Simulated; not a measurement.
# Does the electron-affinity rule predict the gap of a two-layer stack? 7 stacks

Anderson's rule lines up two layers by their vacuum levels, so the stack's gap would be the smaller ionisation energy less the larger affinity. How near is that to a calculation of the stack itself?

Set-up. Plane waves with PAW datasets (the program's set soft_2), PBE with a dispersion term. Cell and atoms of each layer and stack are relaxed; single points with 18 Å of vacuum and a dipole correction give bands and vacuum levels. For the rule, the free layers' edges are taken on the faces that meet. The two layers of a stack share one relaxed lattice constant. IE and EA are the depths of the valence and conduction edges under the vacuum level. Type I has both edges on one layer, type II on different layers, and type III an overlap.

The runs side by side:

```tsv
lower layer	upper layer	IE, EA lower (eV)	IE, EA upper (eV)	type by the rule	gap by the rule (eV)	gap of the stack (eV)	strain lower, upper (%)
1T-ZrSSe	1T-ZnBr2	5.77, 5.14	6.98, 3.50	I	0.63	0.68	+0.4, −0.8
In2S2	alpha-Ga2Se3 ferroelectric layer	6.41, 4.55	4.85, 3.81	II	0.30	0.53	−1.4, +0.8
MoSi2N4	honeycomb AsN	5.54, 3.50	7.60, 5.58	III	none	0.09	+0.3, −1.9
2H-MoSSe	blue phosphorene	6.00, 4.33	6.19, 4.21	I	1.67	1.44	+0.3, −0.7
2H-HfBr2	2H-ZrBr2	3.39, 2.58	3.66, 2.85	II	0.54	0.49	+0.8, −0.9
1T-SnSSe	1T-ZrSSe	6.32, 5.39	5.80, 5.17	II	0.41	0.41	−0.7, +0.5
1T-SnS2	1T-HfS2	6.77, 5.20	6.34, 5.13	II	1.14	1.17	−0.7, +0.6
```

What this shows: For the 6 stacks with a gap both by the rule and in the calculation, it misses by 0.10 eV on average; the stack's gap is the smaller in 2 of them, and 4 lie within 0.2 eV. Among these the largest miss is 2H-MoSSe under blue phosphorene, −0.23 eV (stack less rule), where the layers are strained by +0.3 and −0.7 %. Where the rule has the bands overlap (1 of 7), the calculation still finds a gap in 1, of up to 0.09 eV. Worked for the first row: the smaller ionisation energy, 5.77 eV, less the larger affinity, 5.14 eV, gives 0.63 eV. The rule leaves out strain, the dipole that forms at the contact and the mixing of the layers' orbitals.

What the numbers leave out: PBE gaps usually lie under quasiparticle gaps, and spin-orbit coupling and excitons are left out. The layers are built from prototypes, and no phonons were run to test their stability; OH-capped layers and open-shell layers run without spin are not listed. In the rows with elements from Sb on, spin-orbit coupling can change gaps by tenths of an eV. In the MA₂Z₄ layers the outer anions sit over the metal atoms, one of several polytypes and maybe not the one that has been grown. Janus layers lie with the first anion of their name on top; for α-M2X3 layers the polarisation points as built, and turning it over would change the edges. One stacking was run for each pair, and types within a tenth of an eV of a border are uncertain. The table is a selection: not every member that was run is listed.

Wall times in the study that this comes from, which may hold more runs than are used here (cutoff 420 eV), on shared hosts:

| run | level | formula | atoms | k-mesh | hardware | runs | wall time |
| --- | --- | --- | --- | --- | --- | --- | --- |
| cell relaxation | PBE-D3(BJ) | ZrZnSeSBr2; HfZrBr4; HfSnS4 | 6 | 12×12×1 | 4 threads of Intel Xeon at 2.50GHz (Skylake/Cascade Lake) | 3 | 3.5 to 5.4 min each |
| SCF, bands and DOS | PBE-D3(BJ) | ZrZnSeSBr2; HfZrBr4; HfSnS4 | 6 | 12×12×1 to 18×18×1 | 4 threads of Intel Xeon at 2.50GHz (Skylake/Cascade Lake) | 3 | 31 to 49 s each |
| SCF and bands | PBE-D3(BJ) | ZrZnSeSBr2; HfZrBr4; HfSnS4 | 6 | 12×12×1 to 18×18×1 | 4 threads of Intel Xeon at 2.50GHz (Skylake/Cascade Lake) | 14 | 38 to 51 s each |
| cell relaxation | PBE-D3(BJ) | ZrSeS | 3 | 12×12×1 | 2 threads of AMD EPYC 7R13 (Zen 3) | 1 | 41 s |
| SCF, bands and DOS | PBE-D3(BJ) | ZrSeS | 3 | 12×12×1 | 2 threads of AMD EPYC 7R13 (Zen 3) | 1 | 7.3 s |
| SCF and bands | PBE-D3(BJ) | ZrSeS | 3 | 12×12×1 | 2 threads of AMD EPYC 7R13 (Zen 3) | 2 | 7.5 s each |
| cell relaxation | PBE-D3(BJ) | ZnBr2; AsN; SnS2 | 2 to 3 | 12×12×1 | 2 threads of AMD EPYC 9R45 (Zen 5) | 3 | 7 to 17 s each |
| SCF, bands and DOS | PBE-D3(BJ) | ZnBr2; AsN; SnS2 | 2 to 3 | 18×18×1 | 2 threads of AMD EPYC 9R45 (Zen 5) | 3 | 2.4 to 5 s each |
| SCF and bands | PBE-D3(BJ) | ZnBr2; AsN; SnS2 | 2 to 3 | 18×18×1 | 2 threads of AMD EPYC 9R45 (Zen 5) | 6 | 2.7 to 5.3 s each |
| cell relaxation | PBE-D3(BJ) | In2Ga2Se3S2 | 9 | 12×12×1 | 4 threads of AMD EPYC (Zen 3) | 1 | 11 min |
| SCF, bands and DOS | PBE-D3(BJ) | In2Ga2Se3S2 | 9 | 12×12×1 | 4 threads of AMD EPYC (Zen 3) | 1 | 77 s |
| SCF and bands | PBE-D3(BJ) | In2Ga2Se3S2 | 9 | 12×12×1 | 4 threads of AMD EPYC (Zen 3) | 2 | 83 to 86 s each |
| cell relaxation | PBE-D3(BJ) | InS; MoSeS | 3 to 4 | 12×12×1 | 2 threads of Intel Xeon 6975P-C (Granite Rapids) | 2 | 27 to 39 s each |
| SCF, bands and DOS | PBE-D3(BJ) | InS; MoSeS | 3 to 4 | 12×12×1 to 18×18×1 | 2 threads of Intel Xeon 6975P-C (Granite Rapids) | 3 | 7.5 to 17 s each |
| SCF and bands | PBE-D3(BJ) | InS; MoSeS | 3 to 4 | 12×12×1 to 18×18×1 | 2 threads of Intel Xeon 6975P-C (Granite Rapids) | 5 | 7.7 to 8.8 s each |
| cell relaxation | PBE-D3(BJ) | Ga2Se3 | 5 | 12×12×1 | 4 threads of Arm Neoverse N1 | 1 | 2.4 min |
| SCF, bands and DOS | PBE-D3(BJ) | Ga2Se3 | 5 | 12×12×1 | 4 threads of Arm Neoverse N1 | 2 | 54 to 62 s each |
| SCF and bands | PBE-D3(BJ) | Ga2Se3 | 5 | 12×12×1 | 4 threads of Arm Neoverse N1 | 4 | 42 to 43 s each |
| cell relaxation | PBE-D4 | Si2MoAsN5 | 9 | 12×12×1 | 4 threads of Arm Neoverse V2 | 1 | 97 s |
| SCF, bands and DOS | PBE-D4 | Si2MoAsN5 | 9 | 18×18×1 | 4 threads of Arm Neoverse V2 | 2 | 33 to 35 s each |
| SCF and bands | PBE-D4 | Si2MoAsN5 | 9 | 18×18×1 | 4 threads of Arm Neoverse V2 | 4 | 18 to 19 s each |
| relaxation of atoms | PBE-D4 | Si2MoAsN5 | 9 | 12×12×1 | 4 threads of Arm Neoverse V2 | 2 | 21 to 25 s each |
| cell relaxation | PBE-D3(BJ) | Si2MoN4 | 7 | 12×12×1 | 4 threads of Arm Neoverse V2 | 1 | 33 s |
| SCF, bands and DOS | PBE-D3(BJ) | Si2MoN4 | 7 | 18×18×1 | 4 threads of Arm Neoverse V2 | 2 | 21 to 23 s each |
| SCF and bands | PBE-D3(BJ) | Si2MoN4 | 7 | 18×18×1 | 4 threads of Arm Neoverse V2 | 4 | 11 s each |
| relaxation of atoms | PBE-D3(BJ) | Si2MoN4 | 7 | 12×12×1 | 4 threads of Arm Neoverse V2 | 2 | 11 to 12 s each |
| SCF and bands | PBE, spin-orbit | Si2MoN4 | 7 | 12×12×1 | 4 threads of Arm Neoverse V2 | 2 | 38 to 39 s each |
| cell relaxation | PBE-D3(BJ) | MoP2SeS; ZrSnSe2S2 | 5 to 6 | 12×12×1 | 2 threads of Intel Xeon at 2.50GHz (Skylake/Cascade Lake) | 2 | 5.8 to 13 min each |
| SCF, bands and DOS | PBE-D3(BJ) | MoP2SeS; ZrSnSe2S2 | 5 to 6 | 12×12×1 to 18×18×1 | 2 threads of Intel Xeon at 2.50GHz (Skylake/Cascade Lake) | 2 | 61 to 74 s each |
| SCF and bands | PBE-D3(BJ) | MoP2SeS; ZrSnSe2S2 | 5 to 6 | 12×12×1 to 18×18×1 | 2 threads of Intel Xeon at 2.50GHz (Skylake/Cascade Lake) | 4 | 62 to 75 s each |
| SCF and bands | PBE, spin-orbit | MoSeS | 3 | 12×12×1 | 2 threads of Intel Xeon 6975P-C (Granite Rapids) | 2 | 27 s each |
| cell relaxation | PBE-D4 | P | 2 | 12×12×1 | 2 threads of AMD EPYC 7R43 (Zen 3) | 1 | 17 s |
| SCF, bands and DOS | PBE-D4 | P | 2 | 18×18×1 | 2 threads of AMD EPYC 7R43 (Zen 3) | 2 | 26 to 46 s each |
| SCF and bands | PBE-D4 | P | 2 | 18×18×1 | 2 threads of AMD EPYC 7R43 (Zen 3) | 4 | 9.7 to 13 s each |
| cell relaxation | PBE-D3(BJ) | HfBr2 | 3 | 12×12×1 | 2 threads of Arm Neoverse V2 | 1 | 60 s |
| SCF, bands and DOS | PBE-D3(BJ) | HfBr2 | 3 | 12×12×1 | 2 threads of Arm Neoverse V2 | 1 | 9.4 s |
| SCF and bands | PBE-D3(BJ) | HfBr2 | 3 | 12×12×1 | 2 threads of Arm Neoverse V2 | 2 | 9.9 to 10 s each |
| cell relaxation | PBE-D3(BJ) | ZrBr2 | 3 | 12×12×1 | 2 threads of Arm Neoverse N1 | 1 | 85 s |
| SCF, bands and DOS | PBE-D3(BJ) | ZrBr2 | 3 | 12×12×1 | 2 threads of Arm Neoverse N1 | 2 | 27 to 28 s each |
| SCF and bands | PBE-D3(BJ) | ZrBr2 | 3 | 12×12×1 | 2 threads of Arm Neoverse N1 | 4 | 16 to 17 s each |
| relaxation of atoms | PBE-D3(BJ) | ZrBr2 | 3 | 12×12×1 | 2 threads of Arm Neoverse N1 | 2 | 19 s each |
| cell relaxation | PBE-D3(BJ) | SnSeS | 3 | 12×12×1 | 2 threads of Arm Neoverse V1 | 1 | 2.4 min |
| SCF, bands and DOS | PBE-D3(BJ) | SnSeS | 3 | 12×12×1 | 2 threads of Arm Neoverse V1 | 1 | 18 s |
| SCF and bands | PBE-D3(BJ) | SnSeS | 3 | 12×12×1 | 2 threads of Arm Neoverse V1 | 2 | 18 s each |
| cell relaxation | PBE-D3(BJ) | HfS2 | 3 | 12×12×1 | 2 threads of Intel Xeon Platinum 8488C (Sapphire Rapids) | 1 | 33 s |
| SCF, bands and DOS | PBE-D3(BJ) | HfS2 | 3 | 18×18×1 | 2 threads of Intel Xeon Platinum 8488C (Sapphire Rapids) | 1 | 12 s |
| SCF and bands | PBE-D3(BJ) | HfS2 | 3 | 18×18×1 | 2 threads of Intel Xeon Platinum 8488C (Sapphire Rapids) | 2 | 12 to 13 s each |

[Logs are printed without paths, hosts, clocks, repeated set-up lines and the standing remarks that a program may print on its own settings, such as how far it seeks lower states.]
